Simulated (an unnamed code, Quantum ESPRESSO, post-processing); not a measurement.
# Ta2NOF MXene, 1 layer: response to a perpendicular field, part 5 of 6

Aim: how Ta2NOF MXene, 1 layer screens a field along its normal, and what the field does to its bands.

Quantum ESPRESSO 7.5; plane-wave DFT, PBEsol, GBRV ultrasoft pseudopotentials; geometry and cross-check by the unnamed code with PAW datasets.

So far. Step 11 (SCF with pw.x: field 0.3 V/Å): The dipole goes from -0.0494 to 0.0283 e Å, 0.2590 e Å per V/Å. Step 12 (Electrostatic potential): The slope in the vacuum is 0.300 eV/Å for an applied 0.30 V/Å, as it should be.

## Step 13: Band structure: field 0.3 V/Å

File f3.bands.in:

```
&control
  prefix = 'f3.bands'
  outdir = './out'
  pseudo_dir = './pseudo'
  calculation = 'bands'
  tefield = .true.
  dipfield = .true.
/
&system
  ibrav = 0
  nat = 5
  ntyp = 4
  ecutwfc = 40
  ecutrho = 200
  occupations = 'smearing'
  smearing = 'fd'
  degauss = 0.004
  edir = 3
  emaxpos = 0.97
  eopreg = 0.04
  eamp = 0.00583407
  nbnd = 28
/
&electrons
  conv_thr = 1e-07
  mixing_beta = 0.4
  electron_maxstep = 120
  mixing_mode = 'local-TF'
/
ATOMIC_SPECIES
  F   18.9984  f_pbesol_v1.4.uspp.F.UPF
  Ta  180.9479  ta_pbesol_v1.uspp.F.UPF
  N   14.0070  n_pbesol_v1.2.uspp.F.UPF
  O   15.9990  o_pbesol_v1.2.uspp.F.UPF
CELL_PARAMETERS angstrom
  3.16523280261189 -0.00000000000000 0.00000000000000
  -1.58261640130595 2.74117201595371 -0.00000000000000
  0.00000000000000 0.00000000000000 21.75096423340000
ATOMIC_POSITIONS crystal
  F   0.333333333333 0.666666666667 0.384575123116
  Ta  0.666666666667 0.333333333333 0.450021608640
  N   0.000000000000 0.000000000000 0.497929776220
  Ta  0.333333333333 0.666666666667 0.553729455548
  O   0.666666666667 0.333333333333 0.601970452176
K_POINTS crystal_b
4
  0.0000000000 0.0000000000 0.0000000000 14
  0.5000000000 0.0000000000 0.0000000000 14
  0.3333333333 0.3333333333 0.0000000000 14
  0.0000000000 0.0000000000 0.0000000000 1
```

Run with:

```bash
cp -r out/f3.save out/f3.bands.save
cp out/f3.xml out/f3.bands.xml
OMP_NUM_THREADS=1 mpirun -n 4 pw.x -nk 4 -in f3.bands.in > f3.bands.out
```

Numbers of over 12 decimals in the logs are rounded to 6 here.

Output:

```text
[banner, memory and clock lines left out]
Program PWSCF v.7.5 starts
[citation notice left out]

[...]
bravais-lattice index     =            0
     lattice parameter (alat)  =       5.9814  a.u.
     unit-cell volume          =    1273.5531 (a.u.)^3
     number of atoms/cell      =            5
     number of atomic types    =            4
     number of electrons       =        44.00
     number of Kohn-Sham states=           28
     kinetic-energy cutoff     =      40.0000  Ry
     charge density cutoff     =     200.0000  Ry
     Exchange-correlation= SLA  PW   PSX  PSC
                           (   1   4  10   8   0   0   0)

[...]
PseudoPot. # 1 for F  read from file:
     ./pseudo/f_pbesol_v1.4.uspp.F.UPF
     Pseudo is Ultrasoft, Zval =  7.0
     Generated by new atomic code, or converted to UPF format
     Using radial grid of  799 points,  4 beta functions with:
                l(1) =   0
                l(2) =   0
                l(3) =   1
                l(4) =   1
     Q(r) pseudized with  8 coefficients,  rinner =    0.950   0.950   0.950

     PseudoPot. # 2 for Ta read from file:
     ./pseudo/ta_pbesol_v1.uspp.F.UPF
     Pseudo is Ultrasoft + core correction, Zval = 13.0
     Generated by new atomic code, or converted to UPF format
     Using radial grid of  921 points,  7 beta functions with:
                l(1) =   0
                l(2) =   0
                l(3) =   1
                l(4) =   1
                l(5) =   2
                l(6) =   2
                l(7) =   3
     Q(r) pseudized with  6 coefficients,  rinner =    1.300   1.300   1.300
                                                       1.300   1.300   1.300
                                                       1.300

     PseudoPot. # 3 for N  read from file:
     ./pseudo/n_pbesol_v1.2.uspp.F.UPF
     Pseudo is Ultrasoft + core correction, Zval =  5.0
     Generated by new atomic code, or converted to UPF format
     Using radial grid of  729 points,  4 beta functions with:
                l(1) =   0
                l(2) =   0
                l(3) =   1
                l(4) =   1
     Q(r) pseudized with  8 coefficients,  rinner =    0.900   0.900   0.900

     PseudoPot. # 4 for O  read from file:
     ./pseudo/o_pbesol_v1.2.uspp.F.UPF
     Pseudo is Ultrasoft + core correction, Zval =  6.0
     Generated by new atomic code, or converted to UPF format
     Using radial grid of  737 points,  5 beta functions with:
                l(1) =   0
                l(2) =   0
                l(3) =   1
                l(4) =   1
                l(5) =   2
     Q(r) pseudized with  8 coefficients,  rinner =    0.900   0.900   0.900
                                                       0.900   0.900

     atomic species   valence    mass     pseudopotential
     F                 7.00    18.99840     F ( 1.00)
     Ta               13.00   180.94790     Ta( 1.00)
     N                 5.00    14.00700     N ( 1.00)
     O                 6.00    15.99900     O ( 1.00)

     No symmetry found

[...]
number of k points=    43  Fermi-Dirac smearing, width (Ry)=  0.0040
[...]
Dense  grid:    60947 G-vectors     FFT dimensions: (  27,  27, 192)

     Smooth grid:    43365 G-vectors     FFT dimensions: (  25,  25, 180)

     The potential is recalculated from file :
     ./out/f3.bands.save/charge-density

     negative rho (up, down):  1.907E-01 0.000E+00

     Adding external electric field

     Computed dipole along edir(3) :
        Dipole                0.0535 Ry au,          0.1360 Debye
        Dipole field          0.0005 Ry au,

        E field amplitude [Ha a.u.]:  5.8341E-03
        Potential amp.        0.4188 Ry
        Total length         39.4592 bohr

     Starting wfcs are   38 randomized atomic wfcs

     Band Structure Calculation
     Davidson diagonalization with overlap

     ethr =  2.27E-10,  avg # of iterations = 33.4

     End of band structure calculation

          k = 0.0000 0.0000 0.0000 (  5339 PWs)   bands (ev):

   -67.7154 -67.4482 -34.5872 -34.0394 -34.0394 -33.8779 -33.8027 -33.8027
   -24.0970 -18.1401 -15.5555  -7.6200  -6.2878  -6.2878  -5.4298  -5.1043
    -5.1043  -3.1235  -3.1235  -3.0110   0.2689   0.2689   1.2842   2.7816
     2.8856   3.3849   3.3849   4.0849

          k = 0.0357 0.0206 0.0000 (  5363 PWs)   bands (ev):

   -67.7150 -67.4479 -34.5849 -34.0510 -34.0417 -33.8759 -33.8084 -33.8038
   -24.0946 -18.1273 -15.5567  -7.6044  -6.2991  -6.2764  -5.4111  -5.1303
    -5.1049  -3.2362  -3.1371  -2.9355   0.2350   0.2958   1.3077   2.7880
     2.8807   3.4139   3.4285   4.1110

[...]
```

Band numbers count within the set of bands kept for display. Electronic bands along the path, in eV, zero at the Fermi level; # counts the bands kept:

| point | #6 | #7 | #8 | #9 | #10 | #11 | #12 | #13 |
| --- | --- | --- | --- | --- | --- | --- | --- | --- |
| Γ | -4.92 | -4.81 | -1.53 | -1.53 | -0.51 | 0.99 | 1.09 | 1.59 |
| halfway | -5.19 | -4.63 | -2.35 | -0.35 | -0.30 | 1.25 | 2.07 | 2.25 |
| M | -5.30 | -5.01 | -2.62 | 1.31 | 1.33 | 1.53 | 2.07 | 3.00 |
| halfway | -5.23 | -4.86 | -2.19 | 0.35 | 0.65 | 1.68 | 2.33 | 2.82 |
| K | -5.13 | -4.89 | -1.02 | -0.70 | -0.28 | 1.88 | 2.14 | 2.93 |
| halfway | -5.23 | -4.60 | -1.87 | -1.47 | 0.78 | 1.82 | 1.84 | 2.00 |
| Γ | -4.92 | -4.81 | -1.53 | -1.53 | -0.51 | 0.99 | 1.09 | 1.59 |

By band count these two levels touch or overlap: there is no gap, and they are no band edges.

Upper empty bands that drop with the field can be states of the vacuum, held by the sawtooth; they depend on the cell's width.

## Step 14: Valence density

The density shows how far the electrons spill into the vacuum.

File f0.rho.in:

```
&inputpp
  prefix = 'f0'
  outdir = './out'
  filplot = 'f0.rho.dat'
  plot_num = 0
/
```

Run with:

```bash
OMP_NUM_THREADS=1 mpirun -n 4 pp.x -in f0.rho.in > f0.rho.out
```

Output:

```text
[banner, memory and clock lines left out]
Program POST-PROC v.7.5 starts

          URL

     ./out/f0.save/

     IMPORTANT: XC functional enforced from input :
     Exchange-correlation= PBESOL
                           (   1   4  10   8   0   0   0)
     Any further DFT definition will be discarded
     Please, verify this is what you really want

     negative rho (up, down):  1.908E-01 0.000E+00

     Adding external electric field

     Computed dipole along edir(3) :
        Dipole               -0.0933 Ry au,         -0.2372 Debye
        Dipole field         -0.0009 Ry au,

        Potential amp.        0.0727 Ry
        Total length         39.4592 bohr

     Calling punch_plot, plot_num =   0
     Writing data to file  f0.rho.dat
     Message from routine chdens:
     namelist plot not found or invalid, exiting
```

This step gave:

| Property | Result |
| --- | --- |
| electrons by integration | 44.00 e |

The valence density, planar mean oscillates, so the rows of the table below give means over windows of 1 Å about each position, cut where the curve ends. Its maxima inside the range that stand out by 2 % of the span (Å: e/Å³): 8.4: 1.06, 10.1: 1.15, 11.8: 1.09, 12.3: 1.12, 13.0: 0.899. Its minima: 8.9: 0.438, 11.3: 0.696, 12.0: 1.03, 12.8: 0.869.

Mean over planes. Valence density, planar mean against z; means over each step:

| z (Å) | valence density, planar mean (e/Å³) |
| --- | --- |
| 5 | 9.7e-6 |
| 6 | 3.0e-4 |
| 7 | 0.0154 |
| 8 | 0.560 |
| 9 | 0.679 |
| 10 | 1.04 |
| 11 | 0.779 |
| 12 | 1.04 |
| 13 | 0.824 |
| 14 | 0.126 |
| 15 | 0.00295 |
| 16 | 8.7e-5 |

Valence density in the ca plane at fractional y = 0.333, with atoms of Ta and O within 0.2 Å of it. It is the smooth field of the valence electrons, not physical close to the nuclei.

Ten steps, logarithmic in the rise over the least value, from '0' (-0.1 e/Å³) to '9' (6.5 e/Å³), each cell a mean:
```
11111111122335776444345664321111111111111111
11111111112258988543346897421111111111111111
11111111112358609643347998521111111111111111
11111111112257988543346887421111111111111111
11111111122335665444444554221111111111111111
11111111123333444444454332211111111111111111
11111111223433344554554322111111111111111111
11111111123333444444444432211111111111111111
```
Columns run along c (16.0 Å, from fractional 0.21 to 0.95 of the cell), rows up along a (3.2 Å). Atoms in or near the plane, at fractional coordinates: Ta at (0.45, 0.67), O at (0.60, 0.67).

The density integrates to 44.000 electrons, as the 44 of the input ask.

## Step 15: Density by pp.x

File f2.rho.in:

```
&inputpp
  prefix = 'f2'
  outdir = './out'
  filplot = 'f2.rho.dat'
  plot_num = 0
/
```

Run with:

```bash
OMP_NUM_THREADS=1 mpirun -n 4 pp.x -in f2.rho.in > f2.rho.out
```

## Step 16: Charge moved by a field of 0.2 V/Å

Read from the output:

```
largest charge moved across a plane : 0.001146 e/Å²
dipole step                         : -1.079 eV
```

The planar mean oscillates, so the rows of the table below give means over windows of 1 Å about each position, cut where the curve ends. Its maxima inside the range that stand out by 2 % of the span (Å: e/Å³): 7.8: 6.5e-4, 8.5: 5.0e-4, 9.7: 2.5e-4, 11.7: -2.8e-5, 12.3: -3.5e-6, 13.3: -3.5e-4. Its minima: 8.3: 2.7e-4, 8.9: 1.3e-4, 11.3: -1.3e-4, 12.0: -1.1e-4, 12.9: -4.5e-4, 13.7: -7.3e-4.

Table of planar mean by z; means over each step:

z (Å), planar mean (e/Å³) and a bar from the least value:
```
        3    0.00000 ################
        4    0.00000 ################
        5    0.00000 ################
        6    0.00002 #################
        7    0.00022 ######################
        8    0.00048 ##############################
        9    0.00023 #######################
       10    0.00017 #####################
       11   -0.00006 ##############
       12   -0.00006 ##############
       13   -0.00036 #####
       14   -0.00055 
       15   -0.00010 #############
       16   -0.00001 ################
       17    0.00000 ################
       18    0.00000 ################
```

Running integral, electrons below z against z:

| z (Å) | running integral, electrons below z (e/Å²) |
| --- | --- |
| 3.5 | 6.8e-8 |
| 4.0 | 1.6e-7 |
| 4.5 | 4.0e-7 |
| 5.0 | 1.0e-6 |
| 5.5 | 2.9e-6 |
| 6.0 | 8.8e-6 |
| 6.5 | 2.8e-5 |
| 7.0 | 9.2e-5 |
| 7.5 | 2.8e-4 |
| 8.0 | 5.7e-4 |
| 8.5 | 7.6e-4 |
| 9.0 | 8.8e-4 |
| 9.5 | 9.8e-4 |
| 10.0 | 0.00108 |
| 10.5 | 0.00114 |
| 11.0 | 0.00112 |
| 11.5 | 0.00107 |
| 12.0 | 0.00104 |
| 12.5 | 0.00101 |
| 13.0 | 8.4e-4 |
| 13.5 | 6.2e-4 |
| 14.0 | 2.8e-4 |
| 14.5 | 9.2e-5 |
| 15.0 | 2.7e-5 |
| 15.5 | 7.4e-6 |
| 16.0 | 2.0e-6 |
| 16.5 | 5.2e-7 |
| 17.0 | 1.4e-7 |
| 17.5 | 3.7e-8 |

## Step 17: Polarisability from the dipole between 0 and 0.1 V/A

This step gave:

* change of slope in the vacuum: 0.10000 eV/Å
* polarisability a cell: 3.729 Å³
* sheet polarisability 4πα/A: 5.401 Å

Table of change of the potential energy, second field less first by z:

| z (Å) | change of the potential energy, second field less first (eV) |
| --- | --- |
| 0.0 | -0.409 |
| 0.5 | -0.768 |
| 1.0 | -0.718 |
| 1.5 | -0.668 |
| 2.0 | -0.618 |
| 2.5 | -0.568 |
| 3.0 | -0.518 |
| 3.5 | -0.468 |
| 4.0 | -0.418 |
| 4.5 | -0.368 |
| 5.0 | -0.318 |
| 5.5 | -0.268 |
| 6.0 | -0.218 |
| 6.5 | -0.169 |
| 7.0 | -0.121 |
| 7.5 | -0.0774 |
| 8.0 | -0.0453 |
| 8.5 | -0.0239 |
| 9.0 | -0.0110 |
| 9.5 | -0.00235 |
| 10.0 | 0.00135 |
| 10.5 | 0.00132 |
| 11.0 | -3.4e-4 |
| 11.5 | -2.2e-4 |
| 12.0 | 0.00175 |
| 12.5 | 0.00532 |
| 13.0 | 0.0119 |
| 13.5 | 0.0271 |
| 14.0 | 0.0552 |
| 14.5 | 0.0962 |
| 15.0 | 0.143 |
| 15.5 | 0.193 |
| 16.0 | 0.242 |
| 16.5 | 0.292 |
| 17.0 | 0.342 |
| 17.5 | 0.392 |
| 18.0 | 0.442 |
| 18.5 | 0.492 |
| 19.0 | 0.542 |
| 19.5 | 0.592 |
| 20.0 | 0.642 |
| 20.5 | 0.692 |
| 21.0 | 0.742 |
| 21.5 | 0.0376 |

## Step 18: Dipole against field

Table of dipole along the normal, dipole moment by applied field:

| applied field (V/Å) | dipole along the normal, dipole moment (e·Å) |
| --- | --- |
| 0.000 | -0.0494 |
| 0.100 | -0.0235 |
| 0.200 | 0.00235 |
| 0.300 | 0.0283 |

## Step 19: Cross-check with the unnamed code: field 0.1 V/Å

As a check, the same structure is run in the unnamed code.

Level of this step: plane-wave DFT, PBE, unnamed-code PAW (unnamed code).

File input.yaml:

```yaml
crystal:
  lattice:
    - [3.1652328026, 0.0, 0.0]
    - [-1.5826164013, 2.741172016, 0.0]
    - [0.0, 0.0, 21.7509642334]
  atoms:
    - { symbol: F, position: [0.3333333333, 0.6666666667, 0.3845751231] }
    - { symbol: Ta, position: [0.6666666667, 0.3333333333, 0.4500216086] }
    - { symbol: "N", position: [0.0, 0.0, 0.4979297762] }
    - { symbol: Ta, position: [0.3333333333, 0.6666666667, 0.5537294555] }
    - { symbol: O, position: [0.6666666667, 0.3333333333, 0.6019704522] }
kpoints:
  mp_grid: { grid: [12, 12, 1] }
hamiltonian:
  xc: pbe
scf:
  occupations: { method: fermi_dirac, width: 0.054 }
  convergence: { dr2_threshold: 1.0e-09 }
efield:
  axis: 3
  dipole_correction: true
  ramp_position: 0.97
  ramp_width: 0.04
  amplitude: 0.1
output:
  write_potential: true
  write_density: true
  volumetric_format: npy
```

Run with:

```bash
dft run input.yaml --threads 4 --pin off --max-ram 8192MiB --backend cpu --events-out ev --progress --plain --runs-dir out
```

Output:

```text
[...]
Crystal: 5 atoms, lattice volume = 188.721 Å³
Basis set: ecut = 420 eV, 3637 PW (Γ)
Bands: 27, of which v1, the nominal top of the filled ones, is band 22 counted from 1 (21 counted from 0)
Symmetry: 6 space group operations
[...]
k-points: 19 of 144 (time reversal used)
[...]
SCF iter   1: F=—  HF=-21631.664832 eV  |F-HF|=—  |Δ(HF+E_count)|=         —  Δρ=8.19e-2  dr2=1.73e1  ethr=3.10e-3  p=0.030 e·Å  D=2.88e-2 V/Å  ΔV_dip=-0.63 eV  dr2_dipole=5.45e-1  V_vac-E_F(+/−)=6.62/5.28 eV  ⟨swp⟩=8.9  Hψ=2902  notcnv=0
[...]
SCF iter  12: F=-21627.463157 eV  HF=-21627.463157 eV  |F-HF|=8.00e-11  |Δ(HF+E_count)|=  1.78e-10  Δρ=4.75e-7  dr2=5.22e-10  ethr=2.27e-12  p=-0.024 e·Å  D=-2.33e-2 V/Å  ΔV_dip=0.51 eV  dr2_dipole=7.81e-11  V_vac-E_F(+/−)=5.72/3.24 eV  ⟨swp⟩=6.5  Hψ=2159  notcnv=0
SCF 1 converged in 12 iterations: F = -21627.463157 eV  dr2 = 5.22e-10
[...]
SCF converged after 12 iterations
Free energy (F): -21627.463157 eV
[...]
Internal energy: -21627.451676 eV  (E = F + TS)
E sigma→0 (E₀):  -21627.457417 eV
Entropy (-TS):   -0.011480 eV (-2.296 meV/atom)
Fermi energy:    1.901894 eV
Dipole field:    D = -0.023349 V/Å  (p = -0.024352 e·Å, saw-weighted, corrected)
Work function:   not extracted (applied field tilts the vacuum); planar V_es + V_field profile in the machine report
[...]
--- Band table (eV; the first three rows and the last of 19) ---
  k-point 0: bands = [... 18 lower, -3.0479, -2.9550, 0.3760, 0.3760, 1.3963, 2.8756, 3.0319, 3.4812, ... 1 higher]
  k-point 1: bands = [... 18 lower, -3.1164, -2.7564, 0.2108, 0.5206, 1.4654, 2.9001, 3.1065, 3.6273, ... 1 higher]
  k-point 2: bands = [... 18 lower, -3.2510, -2.6474, -0.1383, 0.9399, 1.4553, 2.9928, 3.4764, 3.9209, ... 1 higher]
  k-point 18: bands = [... 18 lower, -3.2680, -3.0437, 0.8781, 1.2049, 1.6050, 3.7802, 4.0339, 4.8106, ... 1 higher]
```

The job ended after 4.2 s (4 threads; peak memory 0.48 GiB).

Read from the output:

```
free energy             : -21627.4632 eV
energy at zero smearing : -21627.4574 eV
smearing term TS        : 0.01148 eV
Fermi energy            : 1.902 eV
dipole along the normal : -0.02435 e·Å
```

At 0.1 V/Å the unnamed code's dipole is -0.0244 e Å against -0.0235 from pw.x, under another functional.

## Step 20: Cross-check with the unnamed code: field -0.1 V/Å

input.yaml, as its differences from the input of step 19:

```diff
@@ -23,3 +23,3 @@
   ramp_width: 0.04
-  amplitude: 0.1
+  amplitude: -0.1
 output:
```

Output:

```text
[...]
Crystal: 5 atoms, lattice volume = 188.721 Å³
Basis set: ecut = 420 eV, 3637 PW (Γ)
Bands: 27, of which v1, the nominal top of the filled ones, is band 22 counted from 1 (21 counted from 0)
Symmetry: 6 space group operations
[...]
k-points: 19 of 144 (time reversal used)
[...]
k-point 0: bands = [... 18 lower, -3.0949, -3.0142, 0.3400, 0.3400, 1.3708, 2.8417, 3.0452, 3.4465, ... 1 higher]
  k-point 1: bands = [... 18 lower, -3.1649, -2.8124, 0.1758, 0.4853, 1.4331, 2.8991, 3.0906, 3.5923, ... 1 higher]
  k-point 2: bands = [... 18 lower, -3.3025, -2.7047, -0.1750, 0.9056, 1.4218, 2.9821, 3.4695, 3.8854, ... 1 higher]
  k-point 18: bands = [... 18 lower, -3.3309, -3.1122, 0.8472, 1.1754, 1.5683, 3.7401, 4.0002, 4.7787, ... 1 higher]
[key lines of the parts left out:]
SCF converged after 12 iterations
Free energy (F): -21627.473205 eV
Fermi energy:    1.871817 eV
Dipole field:    D = -0.073005 V/Å  (p = -0.076140 e·Å, saw-weighted, corrected)
```

Elapsed: 4.3 s, on 4 threads; peak memory 0.47 GiB.

Read from the output:

| Property | Result |
| --- | --- |
| free energy | -21627.4732 eV |
| energy at zero smearing | -21627.4675 eV |
| smearing term TS | 0.01140 eV |
| Fermi energy | 1.872 eV |
| dipole along the normal | -0.07614 e·Å |

## Step 21: Dipole against field, the unnamed code

Table of dipole along the normal, dipole moment by applied field:

| applied field (V/Å) | dipole along the normal, dipole moment (e·Å) |
| --- | --- |
| -0.1000 | -0.0761 |
| 0.0000 | -0.0503 |
| 0.1000 | -0.0244 |

[end of part 5 of 6]

[Logs are printed without paths, hosts, clocks, repeated set-up lines and the standing remarks that a program may print on its own settings, such as how far it seeks lower states.]

[Hosts, paths, dates, database ids (printed as entryN), source tags and the programs' standing remarks are cut or masked in the printed files.]

[Maps of the electrostatic potential energy from the unnamed code leave out the sawtooth potential of an applied field or a dipole correction, so their vacuum need not be flat; planar profiles and work functions include it.]
